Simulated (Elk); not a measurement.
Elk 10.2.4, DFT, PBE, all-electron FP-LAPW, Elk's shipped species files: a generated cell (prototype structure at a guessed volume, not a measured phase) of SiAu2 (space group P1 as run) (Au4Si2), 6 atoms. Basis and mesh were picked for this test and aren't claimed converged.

```
Item                                                     Value
-----------------------------  -------------------------------
cell                           4.21, 4.21, 6.42 Å; 90, 90, 90°
task                                              ground state
xctype                                                      20
swidth                                           0.001 Hartree
k mesh (ngridk)                                          4×4×4
maxscl                                                     100
rgkmax                                             7 (default)
empty states an atom (nempty)                      4 (default)
epspot (Hartree)                               1e-06 (default)
epsengy (Hartree)                             0.0001 (default)
k-points after symmetry                                     64
largest matrix size                                        464
valence states                                              90
```

One run each.

All on 4 threads, 1 BLAS thread. Base settings, kept where nothing else is said: mixtype = 3 (default), mixsdb = 5 (default), broydpm = [0.4, 0.15] (default), tefvit = false (default) (beta0, autolinengy not set). The settings tried:
- mixtype = 1, beta0 = 0.1
- broydpm = [0.4, 0.01]
- broydpm = [0.2, 0.15]
- mixsdb = 2
- mixsdb = 12
- mixsdb = 20
- broydpm = [0.4, 0.5]
- broydpm = [0.7, 0.15]
- broydpm = [0.1, 0.15]
- tefvit = true
- the base settings
- mixtype = 0, beta0 = 0.3
- mixtype = 0, beta0 = 0.1
- broydpm = [0.05, 0.15]
- mixsdb = 8
- autolinengy = true
- mixsdb = 3
- mixtype = 1, beta0 = 0.05 (default)
- mixtype = 1, beta0 = 0.01

Problem. Name the extremes by self-consistent loops: fewest, most, and any that don't converge.

Solution. Fewest self-consistent loops, with those close behind: mixsdb = 3 (18); the base settings (20); mixsdb = 20 (20); mixsdb = 8 (21); mixsdb = 12 (21); autolinengy = true (21). Most among those that reach the base run's result: mixtype = 0, beta0 = 0.3 (99). No convergence: mixtype = 0, beta0 = 0.1 (without self-consistency in 100 loops); tefvit = true (without self-consistency in 100 loops).

| setting | self-consistent loops | end |
|---|---|---|
| mixsdb = 3 | 18 | converged |
| the base settings | 20 | converged |
| mixsdb = 20 | 20 | converged |
| mixsdb = 8 | 21 | converged |
| mixsdb = 12 | 21 | converged |
| autolinengy = true | 21 | converged |
| broydpm = [0.4, 0.01] | 22 | converged |
| broydpm = [0.2, 0.15] | 23 | converged |
| broydpm = [0.7, 0.15] | 23 | converged |
| broydpm = [0.4, 0.5] | 23 | converged |
| mixsdb = 2 | 24 | converged |
| broydpm = [0.1, 0.15] | 28 | converged |
| mixtype = 1, beta0 = 0.1 | 31 | converged |
| mixtype = 1, beta0 = 0.05 (default) | 33 | converged |
| mixtype = 1, beta0 = 0.01 | 49 | converged |
| broydpm = [0.05, 0.15] | 54 | converged |
| mixtype = 0, beta0 = 0.3 | 99 | converged |
| mixtype = 0, beta0 = 0.1 | 100 | not converged |
| tefvit = true | 100 | not converged |

An iteration's cost differs between solvers, so these counts don't give the time.
